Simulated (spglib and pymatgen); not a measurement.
Simulated powder pattern, Cu Kα, λ = 1.54184 Å (kinematic, ideal powder, no thermal factors, no anomalous dispersion; the 14 strongest lines at most, above 1 %, up to 2θ = 90°):

```
2θ (°)  I/Imax (%)
------  ----------
14.39           39
21.82           21
26.24          100
31.05          9.2
34.38          9.3
36.60           12
43.02           50
44.48           24
46.99          8.0
49.77           16
52.38           28
54.96          7.7
68.94           12
80.90           13
```

Task: Pick the candidate that matches the pattern.
A. K3AsF6, Fm-3m (No. 225), a = b = c = 9.1677 Å, α = β = γ = 90.00°
B. K3ScF6, Fm-3m (No. 225), a = b = c = 8.9533 Å, α = β = γ = 90.00°
C. KLaF4, P4/mmm (No. 123), a = b = 4.0735 Å, c = 6.1536 Å, α = β = γ = 90.00°
D. K2LaI5, Pnma (No. 62), a = 14.4879 Å, b = 9.9612 Å, c = 9.2249 Å, α = β = γ = 90.00°

Result: C, KLaF4, P4/mmm (No. 123), a = b = 4.0735 Å, c = 6.1536 Å, α = β = γ = 90.00°

Other candidates: K3ScF6, DFT-relaxed, Materials Project mp-1111079; K3AsF6, DFT-relaxed, Materials Project mp-1111501; K2LaI5, DFT-relaxed, Materials Project mp-1212017.

Coordinates from mp-1223447 of the Materials Project (computed, not measured). (spglib and pymatgen; tolerance 0.01 Å.)
